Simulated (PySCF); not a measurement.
Gas-phase reaction: 2 N2 + 3 Cl2 + 3 Si2H6 → 4 SiH2ClNH2 + 2 SiHCl

Method: PySCF energies plus ideal-gas RRHO corrections (1 bar). † marks an energy on the PBE0/def2-TZVP geometry and frequencies; other levels use their own. CCSD(T) freezes the core. 6-31G* has spherical d functions here. All species are closed-shell singlets. B3LYP is the form with VWN-RPA correlation. SiH2ClNH2, SiHCl: computed as isolated molecules; such fragments, hydroxides, amides, oligomers or adducts are transient or little studied in the gas. CCSD(T) isn't extrapolated to the basis-set limit.

```csv
level,"ΔH°(298 K), kJ"
B3LYP/6-31G*,-965
CCSD(T)/def2-TZVPP†,-1033
HF/6-31G*,…
HF/def2-TZVP†,-1020
M06-2X/def2-TZVP†,…
PBE0/def2-QZVP†,…
PBE0/def2-SVP†,…
LDA/def2-TZVP†,-1159
ωB97X-V/def2-TZVP†,-1031
```

**Question.** What belongs in the gaps?

**Answer.** 
- HF/6-31G*, ΔH°(298 K), kJ: -985
- M06-2X/def2-TZVP†, ΔH°(298 K), kJ: -1120
- PBE0/def2-QZVP†, ΔH°(298 K), kJ: -1079
- PBE0/def2-SVP†, ΔH°(298 K), kJ: -1054
